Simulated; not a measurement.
**Amorphous SiCO: valence band and core levels**

Aim: make a small model of amorphous SiCO and see how disorder spreads its core levels and valence spectrum.

Program: an electronic-structure code. Level of theory: DFT, PBEsol, plane-wave PAW, default files, scalar-relativistic. Results are calculated unless marked as measured.

### 1. The starting structure

The cell holds 30 atoms: 10 Si, 10 O and 10 C. Cell: a = 7.509 Å, b = 7.509 Å, c = 7.509 Å, α = 90.0°, β = 90.0°, γ = 90.0°. How the cell was made: glass; density 2.2 g/cm³; hottest run set to 3500 K; random start, relaxed, three short dynamics runs, relaxed.

### 2. Relaxing the atoms

Random starting positions are first pushed apart, with loose settings.

Contents of input.yaml:

```yaml
crystal:
  lattice:
    - [7.5090830355, 0.0, 0.0]
    - [0.0, 7.5090830355, 0.0]
    - [0.0, 0.0, 7.5090830355]
  atoms:
    - { symbol: Si, position: [0.9430561056, 0.5113275528, 0.9762437057] }
    - { symbol: Si, position: [0.0808360239, 0.607355832, 0.3764865844] }
    - { symbol: Si, position: [0.801901207, 0.1745278161, 0.8716352742] }
    - { symbol: Si, position: [0.5439414008, 0.9022150797, 0.4771535238] }
    - { symbol: Si, position: [0.4304962777, 0.7889467175, 0.9841529999] }
    - { symbol: Si, position: [0.1776925858, 0.6088516168, 0.7048647456] }
    - { symbol: Si, position: [0.4978675988, 0.493619834, 0.5002261893] }
    - { symbol: Si, position: [0.1707298194, 0.2213516599, 0.9625074113] }
    - { symbol: Si, position: [0.0419680372, 0.9150572012, 0.5371708512] }
    - { symbol: Si, position: [0.8202678035, 0.2759382576, 0.3761238132] }
    - { symbol: O, position: [0.3480437189, 0.9724396677, 0.4294598829] }
    - { symbol: O, position: [0.3950105103, 0.3073579197, 0.8070479361] }
    - { symbol: O, position: [0.1074715899, 0.3921889137, 0.8764338172] }
    - { symbol: O, position: [0.9176424148, 0.2334762687, 0.0787201505] }
    - { symbol: O, position: [0.7877274985, 0.6217780654, 0.2375048176] }
    - { symbol: O, position: [0.5058931942, 0.0714182221, 0.7000873205] }
    - { symbol: O, position: [0.3354824998, 0.6340865264, 0.5682609351] }
    - { symbol: O, position: [0.6171147571, 0.0633796207, 0.225141601] }
    - { symbol: O, position: [0.0719045608, 0.3832978498, 0.4810084938] }
    - { symbol: O, position: [0.5003297121, 0.597465841, 0.9348783961] }
    - { symbol: C, position: [0.693893127, 0.3226172175, 0.7552872255] }
    - { symbol: C, position: [0.182980806, 0.2848126024, 0.2919408223] }
    - { symbol: C, position: [0.2861330539, 0.5017994027, 0.8984547502] }
    - { symbol: C, position: [0.1129725553, 0.8969057816, 0.9697327317] }
    - { symbol: C, position: [0.084894457, 0.9398241869, 0.2414614868] }
    - { symbol: C, position: [0.9631421219, 0.2320746092, 0.5353848648] }
    - { symbol: C, position: [0.831473167, 0.9875421296, 0.7056971046] }
    - { symbol: C, position: [0.3846447333, 0.9298464941, 0.7735030328] }
    - { symbol: C, position: [0.6469471506, 0.7842760222, 0.6283150439] }
    - { symbol: C, position: [0.3709537279, 0.2817369566, 0.4790713945] }
kpoints:
  mp_grid: { grid: [1, 1, 1] }
scf:
  occupations: { method: fermi_dirac, width: 0.1 }
  n_extra_bands: 21
hamiltonian:
  xc: pbesol
  pseudopotentials: { kind: paw }
output:
  forces: true
basis:
  ecutwfc: 320
relax:
  f_tol: 0.2
  max_steps: 25
```

On the command line:

```console
dft run input.yaml --threads 3 --pin off --max-ram 8192MiB --backend cpu --events-out ev --progress --plain --runs-dir out
```

Numbers of over 12 decimals in the logs are rounded to 6 here.

The program printed:

```text
Warning: basis.ecutwfc = 320 eV is below the records' recommended 420 eV, and the density's cutoff is lower with it unless basis.ecutrho_ratio is high enough to keep the records' density cutoff: compare with a run at a higher cutoff
scf.n_extra_bands = 21 over 70 filled bands (N_el = 140.0): the run solves 91 bands
Engine: dft, x86_64-unknown-linux-gnu
Pseudopotentials: kind: paw
Pseudopotential: Si, paw, valence charge 4, recommended cutoff 420 eV (normal), Si.paw
Pseudopotential: O, paw, valence charge 6, recommended cutoff 420 eV (normal), O.paw
Pseudopotential: C, paw, valence charge 4, recommended cutoff 420 eV (normal), C.paw
Functional definition: PBEsol
  exchange = pbesol_x
  correlation = pbesol_c
Crystal: 30 atoms, lattice volume = 423.410 Å³
Basis set: ecut = 320 eV, 5449 PW (Γ), exchange–correlation on 90×90×90 points (8 copies of the dense FFT grid, shifted against one another)
Bands: 91, of which v1, the nominal top of the filled ones, is band 70 counted from 1 (69 counted from 0)
Symmetry: 1 space group operations
Space group: P1 (ITA 1), of the structure as read, at distance tolerance 7.5e-5 Å
k-points: 1
Non-local potential: Si, projectors of the file, l = 0: 2, l = 1: 2, l = 2: 2
Non-local potential: O, projectors of the file, l = 0: 2, l = 1: 2, l = 2: 1
Non-local potential: C, projectors of the file, l = 0: 2, l = 1: 2, l = 2: 1
PAW form: soft (Blöchl's): semilocal exchange-correlation on the pseudo side does not see the compensation charge
PAW frozen core: Si, regenerated for the run's functional, and the local potential with it (the file was generated under x = pbe(κ = 0.804, μ = 0.219515), c = pbe(β = 0.066725))
PAW frozen core: O, regenerated for the run's functional, and the local potential with it (the file was generated under x = pbe(κ = 0.804, μ = 0.219515), c = pbe(β = 0.066725))
PAW frozen core: C, regenerated for the run's functional, and the local potential with it (the file was generated under x = pbe(κ = 0.804, μ = 0.219515), c = pbe(β = 0.066725))
PAW one-centre angular grid: Si, 110 points (default); XC on 64 Gauss nodes
PAW one-centre angular grid: O, 110 points (default); XC on 64 Gauss nodes
PAW one-centre angular grid: C, 110 points (default); XC on 64 Gauss nodes
Initial density: superposition of atomic densities (neutral atoms: chi_scale 0, normalization atom), corrected by the library's trained network
Initial wavefunctions: pseudopotential atomic-orbital guess
Functional: x = pbesol(κ = 0.804, μ = 0.123457), c = pbesol(β = 0.046)
SCF iter   1: F=—  HF=-14220.647518 eV  |F-HF|=—  |Δ(HF+E_count)|=         —  Δρ=2.46e-2  dr2=3.09e0  ethr=1.77e-3  ⟨swp⟩=7.0  Hψ=396  notcnv=0
[...]
relax step   5: F+E_penalty+E_count = -14253.67611442 eV  Δ(F+E_penalty+E_count) = -5.560e0 eV  max|allowed force component| = 7.371e0 eV/Å  Δτ_max = 0.1952 Å  (8 SCF iters, dr2 threshold 1.00e-4 eV, accepted)
relax step  10: F+E_penalty+E_count = -14266.41577823 eV  Δ(F+E_penalty+E_count) = -1.103e0 eV  max|allowed force component| = 9.250e-1 eV/Å  Δτ_max = 0.1988 Å  (7 SCF iters, dr2 threshold 1.00e-4 eV, accepted)
relax step  15: F+E_penalty+E_count = -14269.70688842 eV  Δ(F+E_penalty+E_count) = -8.151e-1 eV  max|allowed force component| = 1.800e0 eV/Å  Δτ_max = 0.1946 Å  (7 SCF iters, dr2 threshold 1.00e-4 eV, accepted)
relax step  20: F+E_penalty+E_count = -14271.92632525 eV  Δ(F+E_penalty+E_count) = -2.882e-1 eV  max|allowed force component| = 1.748e0 eV/Å  Δτ_max = 0.1944 Å  (7 SCF iters, dr2 threshold 4.50e-5 eV, accepted)
relax step  25: F+E_penalty+E_count = -14272.52077677 eV  Δ(F+E_penalty+E_count) = -6.978e-2 eV  max|allowed force component| = 2.617e-1 eV/Å  Δτ_max = 0.0751 Å  (10 SCF iters, accepted)
Step failed. What follows is not a result of the run: it is the report of the last solve that finished, which converged after 10 SCF iterations.
Free energy (F): -14272.520777 eV
Harris-Foulkes:  -14272.520777 eV  (|F-HF|=1.84e-8)
Internal energy: -14272.518202 eV  (E = F + TS)
E sigma→0 (E₀):  -14272.519489 eV
Entropy (-TS):   -0.002575 eV (-0.086 meV/atom)
Fermi energy:    5.041227 eV
--- Per-component energies (eV) ---
  E_band       = -523.809364
  E_kinetic    = 3086.146729
  E_local      = -8477.830526  (includes V_loc(G=0)·N_el)
  E_nonlocal   = 979.870590
  E_hartree    = 3162.066087
  E_xc         = -1752.655846
  E_vxc        = -1996.349540  (∫ρ·V_xc dr)
  E_paw        = -7456.815582  (= ΣΔE_a)
  E_vpaw       = -439.844102  (= ΣTr[D̂ρ^β])
  E_aug_tail   = 0.066498  (compensation charges beyond the density's cutoff)
  E_ewald      = -3814.245643
  E_core_change = 0.879491  (= ΣΔE_core)
  E_smearing   = -0.002575  (= −TS)
  E_closure    = 0.000000  (closes the sum)
  Σ components = -14272.520777   (vs F -14272.520777, Δ=0.00e0)
--- Forces (eV/Å), atoms counted from 1 ---
  atom   1  Si     0.11519068     0.00110098    -0.01975155
  atom   2  Si     0.03923893    -0.21267373     0.09450898
  atom   3  Si    -0.07182841     0.00046573     0.13811286
  atom   4  Si    -0.06354470    -0.21246358    -0.10783937
  atom   5  Si     0.04785583     0.01467680    -0.07572774
  atom   6  Si     0.03054293     0.10399789     0.03154882
  atom   7  Si     0.10144097    -0.19181768     0.01026362
  atom   8  Si     0.01411877    -0.08127553     0.10307785
[...]
atom  27  C     -0.15766697     0.01454381    -0.00849551
  atom  28  C      0.13212916    -0.13495078     0.17242697
  atom  29  C      0.12844119     0.01519102     0.07938955
  atom  30  C     -0.14500546     0.04707699    -0.26167158
  max |Σ_I F_I| component: 6.89e-5 eV/Å
End of that report.
Error: geometry relaxation did not converge after 25 steps: max|allowed force component| = 2.62e-1 eV/Å (threshold 2.0e-1). Raise `relax.max_steps` over both its present limit and 25, loosen `relax.f_tol`, or start from a geometry closer to equilibrium. Where this run's directory can be resumed (`checkpoint.write`), a resume goes on for up to `relax.max_steps` more
```

It took 30 s on 3 threads of Intel Xeon at 2.80GHz (Skylake/Cascade Lake), shared host; peak memory 0.42 GiB.

The run stopped before the relaxation met all its tests.

The program's message: “Error: geometry relaxation did not converge after 25 steps: max|allowed force component| = 2.62e-1 eV/Å (threshold 2.0e-1). Raise `relax.max_steps` over both its present limit and 25, loosen `relax.f_ …”

(Continued in part 2 of 8.)

[Logs are printed without paths, hosts, clocks, repeated set-up lines and the standing remarks that a program may print on its own settings, such as how far it seeks lower states.]

[Hosts, paths, dates, database ids (printed as entryN), source tags and the programs' standing remarks are cut or masked in the printed files.]

[Maps of the electrostatic potential energy from the program leave out the sawtooth potential of an applied field or a dipole correction, so their vacuum need not be flat; work functions include it.]
